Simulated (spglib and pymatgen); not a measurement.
# BiBr3 structure problem

Space group C2/m (No. 12); a = 7.269 Å, b = 12.550 Å, c = 7.035 Å, α = γ = 90.00°, β = 110.46°

```
atom  site  symmetry       x       y       z
----  ----  --------  ------  ------  ------
Bi      4g         2  0.0000  0.1667  0.0000
Br      8j         1  0.2589  0.3256  0.2496
Br      4i         m  0.2353  0.0000  0.2515
```

### Question
List the strongest reflections for Cu Kα radiation (λ = 1.54184 Å).

### Answer
Simulated powder pattern, Cu Kα, λ = 1.54184 Å (kinematic, ideal powder, no thermal factors, no anomalous dispersion; the 30 strongest lines at most, above 1 %, up to 2θ = 90°):

| 2θ (°) | I/Imax (%) | hkl |
|---|---|---|
| 13.43 | 70 | (001) |
| 14.11 | 20 | (020) |
| 14.80 | 36 | (110) |
| 16.67 | 25 | (-1 1 1) |
| 19.53 | 16 | (021) |
| 22.93 | 9.2 | (111) |
| 24.88 | 17 | (-2 0 1) |
| 24.98 | 35 | (130) |
| 30.44 | 51 | (-2 0 2) |
| 30.62 | 100 | (131) |
| 33.48 | 16 | (-1 3 2) |
| 33.58 | 8.5 | (201) |
| 40.54 | 9.7 | (132) |
| 43.14 | 38 | (-3 3 1) |
| 43.25 | 19 | (060) |
| 44.29 | 36 | (-1 3 3) |
| 44.44 | 18 | (202) |
| 45.32 | 7.6 | (-3 3 2) |
| 45.46 | 6.9 | (330) |
| 45.49 | 7.2 | (061) |
| 53.81 | 20 | (-2 6 2) |
| 53.84 | 9.9 | (400) |
| 55.79 | 9.3 | (004) |
| 63.75 | 12 | (262) |
| 71.16 | 8.4 | (-5 3 3) |
| 71.44 | 8.3 | (460) |
| 71.50 | 8.3 | (191) |
| 72.83 | 8.2 | (-3 3 5) |
| 73.11 | 8.2 | (064) |
| 73.23 | 8.1 | (333) |

The structure is the DFT-relaxed one (GGA, GGA+U or r2SCAN) of Materials Project entry mp-568301. Analysis: spglib and pymatgen, 0.01 Å.
